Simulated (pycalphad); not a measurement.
CALPHAD calculation (pycalphad, COST 507 light-alloy database (1999)), 1 atm. The data set is of 1999 and partly superseded. Amounts are mole fractions of atoms.

### Question
Give the equilibrium state of Al-21.03Zr (wt.%) at 1600 K.

### Answer
liquid, fraction 0.864, with 13.8 Zr wt.%; AL3ZR, fraction 0.136, with 53.0 Zr wt.%.

### Question
Give the equilibrium state of Al-21.03Zr (wt.%) at 850 K.

### Answer
```
T = 850.00 K, P = 101325 Pa, N = 1 mol of atoms
G = -43749 J/mol, H = 3580 J/mol, S = 55.68 J/(mol K)  (SER reference)
chemical potentials (J/mol): Al -32973, Zr -180588
phase             fraction      x(Al)      x(Zr)
FCC_A1              0.7091     0.9996   0.000401
AL3ZR               0.2909     0.7500     0.2500
```

Database names, with the compositions (at.%) that they take in these runs: AL3ZR: Al 75 Zr 25. FCC_A1 is fcc.
